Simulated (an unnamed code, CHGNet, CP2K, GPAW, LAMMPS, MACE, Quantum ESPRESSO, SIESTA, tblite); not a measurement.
# Amorphous 32Ga2O3-68GeO2 (mol %) (69 atoms) in CP2K, part 2 of 2

How do the settings of CP2K change the result for amorphous 32Ga2O3-68GeO2 (mol %) (69 atoms)? A plane-wave run serves as the yardstick.

Program: CP2K 2026.2; the method stands at each step. Banners, paths, timers and routine set-up lines are dropped from the logs unmarked, and long logs keep their key lines alone; longer cuts are marked.

So far. Step 2 (PBE, DZVP-UZH, 800/50 Ry, diagonalisation): Forces lie 7.6 % from the reference's. Step 3 (PBE, SZV-MOLOPT-SR, 800/50 Ry, diagonalisation): Against the first run (7.6 %), the force difference from the reference is 49 %, with 336 basis functions against 1041; this set comes with other potentials too, so the change isn't the basis's alone.

### 4. PBE, DZVP-MOLOPT-SR, 800/50 Ry, SIGN filter 1e-04, SCF 1e-05

Method: Kohn-Sham DFT, PBE, GTH-PBE pseudopotentials, Gaussian and plane waves, DZVP-MOLOPT-SR-GTH, linear-scaling purification of the density matrix.

The input, input.inp:

```
&GLOBAL
  PROJECT cell
  RUN_TYPE ENERGY_FORCE
  PRINT_LEVEL LOW
&END GLOBAL
&FORCE_EVAL
  METHOD QS
  STRESS_TENSOR ANALYTICAL
  &DFT
    BASIS_SET_FILE_NAME BASIS_MOLOPT
    POTENTIAL_FILE_NAME GTH_POTENTIALS
    &MGRID
      CUTOFF 800
      REL_CUTOFF 50
      NGRIDS 5
    &END MGRID
    &QS
      EPS_DEFAULT 1.0E-10
      LS_SCF T
    &END QS
    &LS_SCF
      PURIFICATION_METHOD SIGN
      EPS_FILTER 1.0E-04
      EPS_SCF 1.0E-05
      MAX_SCF 60
      S_PRECONDITIONER ATOMIC
      MIXING_FRACTION 0.45
      REPORT_ALL_SPARSITIES F
    &END LS_SCF
    &XC
      &XC_FUNCTIONAL PBE
      &END XC_FUNCTIONAL
    &END XC
    &PRINT
      &MULLIKEN ON
      &END MULLIKEN
    &END PRINT
  &END DFT
  &SUBSYS
    &CELL
      A 9.77983 0.00000 0.00000
      B 0.00000 9.77983 0.00000
      C 0.00000 0.00000 9.77983
    &END CELL
    &TOPOLOGY
      COORD_FILE_NAME structure.xyz
      COORD_FILE_FORMAT XYZ
    &END TOPOLOGY
    &KIND Ga
      BASIS_SET DZVP-MOLOPT-SR-GTH-q13
      POTENTIAL GTH-PBE-q13
    &END KIND
    &KIND Ge
      BASIS_SET DZVP-MOLOPT-SR-GTH-q4
      POTENTIAL GTH-PBE-q4
    &END KIND
    &KIND O
      BASIS_SET DZVP-MOLOPT-SR-GTH-q6
      POTENTIAL GTH-PBE-q6
    &END KIND
  &END SUBSYS
  &PRINT
    &FORCES ON
    &END FORCES
    &STRESS_TENSOR ON
    &END STRESS_TENSOR
  &END PRINT
&END FORCE_EVAL
```

The input, structure.xyz:

```xyz
69

[... 69 atom lines left out: the same atoms as in the first run ...]
```

Launch:

```console
> OMP_NUM_THREADS=1 mpirun -np 4 cp2k.psmp -i input.inp > output.txt
```

Numbers of over 12 decimals in the logs are rounded to 6 here.

What it wrote:

```text
CP2K| version string:                                       CP2K version 2026.2
 CP2K| Input file name                                                 input.inp
 GLOBAL| Basis set file name                                        BASIS_MOLOPT
 GLOBAL| Potential file name                                      GTH_POTENTIALS
 GLOBAL| Run type                                                   ENERGY_FORCE
 GLOBAL| Total number of message passing processes                             4
 GLOBAL| Number of threads for this process                                    1
 TOTAL NUMBERS AND MAXIMUM NUMBERS
  Total number of            - Atomic kinds:                                   3
                             - Atoms:                                         69
[... lines left out ...]
 Re-scaling the density matrix to get the right number of electrons
[... lines left out ...]
 Density matrix:  iter, mu, trace error:  1  -0.100000000   -65.010564871
[... lines left out ...]
 Density matrix:  iter, mu, trace error:  2  -0.090000000   -57.014068768
[... lines left out ...]
 Density matrix:  iter, mu, trace error:  3  -0.070000000   -38.008098719
[... lines left out ...]
 Density matrix:  iter, mu, trace error:  1   0.110000000    -0.004297310
[... lines left out ...]
 Density matrix:  iter, mu, trace error:  1   0.110000000     0.000062516
[... lines left out ...]
 SCF run converged in     7 steps.
 !-----------------------------------------------------------------------------!
                     Mulliken Population Analysis
 #  Atom  Element  Kind  Atomic population                           Net charge
       1     Ga       1         12.392338                              0.607662
       2     Ga       1         12.198078                              0.801922
       3     Ga       1         12.294035                              0.705965
[...]
68     O        3          6.603396                             -0.603396
      69     O        3          6.673714                             -0.673714
 # Total charge                            472.136507                 -0.136507
 !-----------------------------------------------------------------------------!
 ENERGY| Total FORCE_EVAL ( QS ) energy [hartree]          -1652.079848
 FORCES| Atomic forces [hartree/bohr]
 FORCES|   Atom     x               y               z               |f|
 FORCES|      1 -9.27049831E-03 -1.57401446E-03 -5.76116275E-03   1.10277222E-02
 FORCES|      2  2.88508028E-02  3.70752484E-03  3.22882792E-03   2.92667027E-02
 FORCES|      3 -1.90151106E-02  2.71136717E-02  4.79237942E-03   3.34618070E-02
[...]
FORCES|     68 -1.51811512E-02  5.20582816E-03 -3.26037193E-02   3.63396547E-02
 FORCES|     69 -8.35961948E-04 -1.45730653E-02 -3.11040442E-02   3.43589090E-02
 FORCES| Sum     1.32978887E-04 -1.82663238E-03 -3.98034825E-03
 FORCES| Total atomic force                                       4.38148849E-03
 STRESS| Analytical stress tensor [bar]
 STRESS|                        x                   y                   z
 STRESS|      x        2.09072789717E+04  -1.04428840980E+04   1.73577267680E+04
 STRESS|      y       -1.04428840980E+04   2.29543800617E+04  -2.67555630925E+04
 STRESS|      z        1.73577267680E+04  -2.67555630925E+04  -3.89733882110E+03
 STRESS| 1/3 Trace                                             1.33214400708E+04
```

Hardware: 4 MPI ranks of Arm Neoverse V1, shared host.

Compared with the plane-wave run:

| Property | Result |
| --- | --- |
| r.m.s. force component | 1.013 eV/Å |
| r.m.s. difference of force components | 249.3 meV/Å |
| longest difference of force vectors | 1524 meV/Å |
| force difference over r.m.s. force | 25.31 % |
| slope of forces against the reference's | 0.9968 |
| correlation of force components | 0.9692 |
| pressure | 1.332 GPa |
| pressure difference | 0.7321 GPa |
| energy less the same-level run's | -6.044 meV/atom |
| r.m.s. force difference from the same-level run | 251.3 meV/Å |

This is a coarse setting, run to see what it loses.

Against the first run (7.6 %), the force difference from the reference is 25 % (7 SCF steps against 16).

### 5. PBE, DZVP-MOLOPT-SR, 800/50 Ry, diagonalisation

Method: Kohn-Sham DFT, PBE, GTH-PBE pseudopotentials, Gaussian and plane waves, DZVP-MOLOPT-SR-GTH, diagonalisation.

Edit input.inp of step 4 so:

```diff
@@ -17,14 +17,26 @@
     &QS
-      EPS_DEFAULT 1.0E-10
-      LS_SCF T
+      EPS_DEFAULT 1.0E-12
     &END QS
-    &LS_SCF
-      PURIFICATION_METHOD SIGN
-      EPS_FILTER 1.0E-04
-      EPS_SCF 1.0E-05
-      MAX_SCF 60
-      S_PRECONDITIONER ATOMIC
-      MIXING_FRACTION 0.45
-      REPORT_ALL_SPARSITIES F
-    &END LS_SCF
+    &SCF
+      SCF_GUESS ATOMIC
+      EPS_SCF 1.0E-06
+      MAX_SCF 200
+      ADDED_MOS 14
+      &DIAGONALIZATION
+        ALGORITHM STANDARD
+      &END DIAGONALIZATION
+      &SMEAR ON
+        METHOD FERMI_DIRAC
+        ELECTRONIC_TEMPERATURE [K] 580
+      &END SMEAR
+      &MIXING
+        METHOD BROYDEN_MIXING
+        ALPHA 0.3
+        NBROYDEN 8
+      &END MIXING
+      &PRINT
+        &RESTART OFF
+        &END RESTART
+      &END PRINT
+    &END SCF
     &XC
@@ -36,2 +48,14 @@
       &END MULLIKEN
+      &HIRSHFELD ON
+        SHAPE_FUNCTION DENSITY
+      &END HIRSHFELD
+      &MO ON
+        EIGENVALUES T
+        OCCUPATION_NUMBERS T
+        MO_INDEX_RANGE 225 248
+        &EACH
+          QS_SCF 0
+        &END EACH
+        ADD_LAST NUMERIC
+      &END MO
     &END PRINT
```

structure.xyz is that of step 4.

What it wrote:

```text
CP2K| version string:                                       CP2K version 2026.2
 CP2K| Input file name                                                 input.inp
 GLOBAL| Basis set file name                                        BASIS_MOLOPT
 GLOBAL| Potential file name                                      GTH_POTENTIALS
 GLOBAL| Run type                                                   ENERGY_FORCE
 GLOBAL| Total number of message passing processes                             4
 GLOBAL| Number of threads for this process                                    1
[... lines left out ...]
                        Smear method:                                FERMI_DIRAC
[... lines left out ...]
 Number of electrons:                                                        472
[... lines left out ...]
  Step     Update method    Convergence         Total energy    Change
[... lines left out ...]
  *** SCF run converged in    16 steps ***
[... lines left out ...]
  Fermi energy:                                                 0.110274
  Total energy:                                             -1652.064551
  Total energy (extrapolated to T->0):                      -1652.064549
[... lines left out ...]
 MO| E(Fermi):            0.110274 a.u.          3.000706 eV
[... lines left out ...]
     69       O      3       6.000          6.330                        -0.330
  Total Charge                                                           -0.000
 !-----------------------------------------------------------------------------!
 ENERGY| Total FORCE_EVAL ( QS ) energy [hartree]          -1652.064522
 FORCES| Atomic forces [hartree/bohr]
 FORCES|   Atom     x               y               z               |f|
 FORCES|      1 -1.65414031E-03  1.37930788E-03 -1.30633462E-03   2.51896418E-03
 FORCES|      2  3.09911676E-02  2.84710134E-03  3.84268495E-03   3.13580083E-02
 FORCES|      3 -2.45363173E-02  2.17527488E-02 -5.01983305E-03   3.31724535E-02
[...]
FORCES|     68 -1.56373240E-02  5.86969320E-03 -3.13566358E-02   3.55277048E-02
 FORCES|     69 -8.99238305E-05 -1.46671581E-02 -2.65967594E-02   3.03730344E-02
 FORCES| Sum     1.26795877E-04 -1.82383988E-03 -3.99840192E-03
 FORCES| Total atomic force                                       4.39655399E-03
 STRESS| Analytical stress tensor [bar]
 STRESS|                        x                   y                   z
 STRESS|      x        2.88370355754E+04  -9.59708934406E+03   1.29896049993E+04
 STRESS|      y       -9.59708934406E+03   3.40620373760E+04  -2.59196328011E+04
 STRESS|      z        1.29896049993E+04  -2.59196328011E+04  -5.49876629188E+03
 STRESS| 1/3 Trace                                             1.91334355532E+04
```

Compared with the plane-wave run:

```
r.m.s. force component                           : 1.012 eV/Å
r.m.s. difference of force components            : 61.22 meV/Å
longest difference of force vectors              : 210.8 meV/Å
force difference over r.m.s. force               : 6.216 %
slope of forces against the reference's          : 1.026
correlation of force components                  : 0.9985
gap (highest filled to lowest empty level) : 1.022 eV
gap difference                                   : -0.0864 eV
pressure                                         : 1.913 GPa
pressure difference                              : 1.313 GPa
```

Against the first run (7.6 %), the force difference from the reference is 6.2 %, with 1041 basis functions against 1041; this set comes with other potentials too, so the change isn't the basis's alone.

### 6. Another try, on a changed input

Edit input.inp of step 5 so:

```diff
@@ -9,4 +9,4 @@
   &DFT
-    BASIS_SET_FILE_NAME BASIS_MOLOPT
-    POTENTIAL_FILE_NAME GTH_POTENTIALS
+    BASIS_SET_FILE_NAME BASIS_MOLOPT_UZH
+    POTENTIAL_FILE_NAME POTENTIAL_UZH
     &MGRID
@@ -17,3 +17,3 @@
     &QS
-      EPS_DEFAULT 1.0E-12
+      EPS_DEFAULT 1.0E-04
     &END QS
@@ -22,3 +22,3 @@
       EPS_SCF 1.0E-06
-      MAX_SCF 200
+      MAX_SCF 25
       ADDED_MOS 14
@@ -68,8 +68,8 @@
     &END CELL
-    &TOPOLOGY
-      COORD_FILE_NAME structure.xyz
-      COORD_FILE_FORMAT XYZ
-    &END TOPOLOGY
+    &COORD
+      SCALED
+[... 69 atom lines left out: the same atoms as in the first run ...]
+    &END COORD
     &KIND Ga
-      BASIS_SET DZVP-MOLOPT-SR-GTH-q13
+      BASIS_SET DZVP-MOLOPT-PBE-GTH-q13
       POTENTIAL GTH-PBE-q13
@@ -77,3 +77,3 @@
     &KIND Ge
-      BASIS_SET DZVP-MOLOPT-SR-GTH-q4
+      BASIS_SET DZVP-MOLOPT-PBE-GTH-q4
       POTENTIAL GTH-PBE-q4
@@ -81,3 +81,3 @@
     &KIND O
-      BASIS_SET DZVP-MOLOPT-SR-GTH-q6
+      BASIS_SET DZVP-MOLOPT-PBE-GTH-q6
       POTENTIAL GTH-PBE-q6
```

What it wrote:

```text
CP2K| version string:                                       CP2K version 2026.2
 CP2K| Input file name                                                 input.inp
 GLOBAL| Basis set file name                                    BASIS_MOLOPT_UZH
 GLOBAL| Potential file name                                       POTENTIAL_UZH
[... lines left out ...]
                                                charge density mixing in g-space
                        Smear method:                                FERMI_DIRAC
                        Electronic temperature [K]:                        580.0
                        Electronic temperature [a.u.]:                  1.84E-03
                        Accuracy threshold:                             1.00E-10
 *   ___                                                                       *
 *  /   \                                                                      *
 * [ABORT]                                                                     *
 *  \___/    Cholesky decompose failed: the matrix is not positive definite or *
 *    |                              ill-conditioned.                          *
 *  O/|                                                                        *
 * /| |                                                                        *
```

The run ended with an error. The fault in the input: integrals screened far too loosely (EPS_DEFAULT 0.0001).

### 7. Side by side

Differences are against the plane-wave reference, forces as r.m.s. over components; share is that over the reference's r.m.s. force, slope the least-squares factor from reference forces to these. Total energies of different programs have different zeros and aren't compared.

| run | Δ force, r.m.s. (meV/Å) | share (%) | slope | Δ pressure (GPa) | Δ gap (eV) | cores |
| --- | --- | --- | --- | --- | --- | --- |
| reference | - | - | - | - | - | 4 |
| CP2K PBE, DZVP-UZH, 800/50 Ry, diagonalisation | 74.4 | 7.56 | 1.043 | 1.58 | -0.0768 | 4 |
| CP2K PBE, SZV-MOLOPT-SR, 800/50 Ry, diagonalisation (coarse) | 487 | 49.4 | 1.286 | 11.9 | -0.594 | 2 |
| CP2K PBE, DZVP-MOLOPT-SR, 800/50 Ry, SIGN filter 1e-04, SCF 1e-05 (coarse) | 249 | 25.3 | 0.997 | 0.732 | - | 4 |
| CP2K PBE, DZVP-MOLOPT-SR, 800/50 Ry, diagonalisation | 61.2 | 6.22 | 1.026 | 1.31 | -0.0864 | 4 |

Rows marked coarse were listed beforehand as settings not expected to be converged; some can still land near the reference.

Mean charges by element (e), by run and scheme:

| run | scheme | Ga | Ge | O |
| --- | --- | --- | --- | --- |
| CP2K PBE, DZVP-UZH, 800/50 Ry, diagonalisation | Mulliken | +1.11 | +1.56 | -0.76 |
| CP2K PBE, DZVP-UZH, 800/50 Ry, diagonalisation | Hirshfeld | +0.52 | +0.57 | -0.31 |
| CP2K PBE, DZVP-MOLOPT-SR, 800/50 Ry, diagonalisation | Mulliken | +0.78 | +1.49 | -0.65 |
| CP2K PBE, DZVP-MOLOPT-SR, 800/50 Ry, diagonalisation | Hirshfeld | +0.53 | +0.57 | -0.31 |

Within one program, basis, potentials and functional, energies share a zero. Each run against its twin at the usual cutoff or grid and solver:

| run | twin | Δ energy (meV/atom) | Δ force, r.m.s. (meV/Å) |
| --- | --- | --- | --- |
| CP2K PBE, DZVP-MOLOPT-SR, 800/50 Ry, SIGN filter 1e-04, SCF 1e-05 | DZVP-MOLOPT-SR, 800/50 Ry, diagonalisation | -6.04 | 251 |

Further runs of this program without a result: CP2K PBE, DZVP-MOLOPT-SR, 800/50 Ry, SIGN filter 1e-06, SCF 1e-06 (cut off at its time limit).

### 8. Summary of results

| Item | Value |
| --- | --- |
| nearest in forces | CP2K PBE, DZVP-MOLOPT-SR, 800/50 Ry, diagonalisation, 6.2 % |

The PBE runs in local orbitals, coarse settings apart, differ by 6.2 % (CP2K PBE, DZVP-MOLOPT-SR, 800/50 Ry, diagonalisation) to 7.6 % (CP2K PBE, DZVP-UZH, 800/50 Ry, diagonalisation); basis, grid and potentials can all enter. Runs with settings chosen to be coarse differ by 25 % (CP2K PBE, DZVP-MOLOPT-SR, 800/50 Ry, SIGN filter 1e-04, SCF 1e-05) to 49 % (CP2K PBE, SZV-MOLOPT-SR, 800/50 Ry, diagonalisation), their programs' other errors included. At the same functional, gaps differ from the reference's 1.11 eV by between -0.59 and -0.08 eV. In pressure, CP2K PBE, SZV-MOLOPT-SR, 800/50 Ry, diagonalisation misses by +11.9 GPa, at the same functional. Charges hang on scheme and program or settings: among these rows the mean for Ge runs from +0.57 to +1.56 e. The potentials hold different valence shells: 602 electrons in the reference, 472 in CP2K with DZVP-MOLOPT-SR; this bears on differences. The reference's pressure holds the uncorrected Pulay stress of its 60 Ry basis, so small pressure differences, and their order, may be the reference's own error. The quench rate of 20 K/ps is many orders above laboratory rates, so the cell is likely richer in defects and strain than a real sample. The network of bonds at the start is that of the classical potential that made the cell, and needn't be the one that DFT or experiment would give. The reference's stress is far from hydrostatic: its diagonal is 1.6, 2.1, -1.8 GPa, compression counted positive. The electronic-structure runs sample only Γ, in a cell whose shortest periodic width is 10 Å.

[Also dropped from logs without a mark: logging warnings of Python, and SIESTA's first energy breakdown and zero terms.]

[Logs are printed without paths, hosts, clocks, repeated set-up lines and the standing remarks that a program may print on its own settings, such as how far it seeks lower states.]

[Hosts, paths, dates, database ids (printed as entryN), source tags and the programs' standing remarks are cut or masked in the printed files.]

[This study's Quantum ESPRESSO runs used version 7.5.]
